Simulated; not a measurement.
Consider Sn vacancy in SnPt3 (Pm-3m), neutral cell. All values below come from PBE, PAW (plane waves to 420 eV).

Settings: 32 host sites, the relaxed PBE lattice, a 2×2×2 k-point mesh shifted by half a step, smearing 0.10 eV, spin-restricted, no image-charge correction. Energies are static. Spin-orbit coupling is left out. Forms of the defect that were not tried may lie lower.

Image 2 of the converged band (Pt moves across to the other sublattice, leaving an antisite beside a new vacancy), 0.88 eV above the start, with the true forces in eV/Å:

```xyz
31
Lattice="8.122 0.000 0.000 0.000 8.122 0.000 0.000 0.000 8.122" Properties=species:S:1:pos:R:3:forces:R:3 pbc="T T T"
Sn     0.052     0.055     4.071   -0.0063   -0.0011    0.0008
Sn    -0.077     4.154     0.011    0.0639   -0.0435   -0.0012
Sn    -0.005     4.017     4.072    0.0285    0.0717    0.0001
Sn     4.147    -0.073     0.010   -0.0569    0.0764   -0.0004
Sn     4.000     0.004     4.071    0.0714    0.0326    0.0025
Sn     4.071     4.087     0.011   -0.0215   -0.0314   -0.0008
Sn     4.019     4.030     4.072    0.0084    0.0027   -0.0008
Pt     1.999     2.015     0.011    0.0277    0.0277    0.0006
Pt     1.994     2.003     4.072   -0.0038   -0.0139   -0.0010
Pt     1.860     6.126     0.010    0.0619   -0.0190    0.0006
Pt     2.121     6.114     4.071    0.0231    0.0356    0.0008
Pt     6.121     1.861     0.011   -0.0184    0.0608   -0.0006
Pt     6.102     2.144     4.071    0.0254    0.0275    0.0019
Pt     6.759     6.790     0.010   -0.7685   -0.7847    0.0062
Pt     5.963     5.963     4.072    0.0257    0.0214   -0.0020
Pt    -0.001     2.016     1.948    0.0092    0.0178   -0.0054
Pt    -0.001     2.016     6.194    0.0095    0.0187    0.0065
Pt     0.022     6.122     2.195    0.0408    0.0748   -0.0401
Pt     0.022     6.122     5.947    0.0404    0.0746    0.0395
Pt     4.058     2.037     2.019    0.0197    0.0152    0.0271
Pt     4.058     2.037     6.125    0.0212    0.0127   -0.0278
Pt     4.066     6.105     1.938    0.0602    0.0277   -0.0063
Pt     4.066     6.105     6.205    0.0612    0.0299    0.0076
Pt     2.005     0.010     1.942    0.0171    0.0122   -0.0047
Pt     2.004     0.011     6.200    0.0214    0.0115    0.0054
Pt     2.029     4.067     2.024    0.0164    0.0190    0.0332
Pt     2.029     4.066     6.120    0.0129    0.0226   -0.0366
Pt     6.112     0.035     2.212    0.0764    0.0471   -0.0411
Pt     6.112     0.035     5.931    0.0756    0.0449    0.0327
Pt     6.093     4.077     1.927    0.0294    0.0552   -0.0125
Pt     6.094     4.077     6.216    0.0281    0.0533    0.0154
```
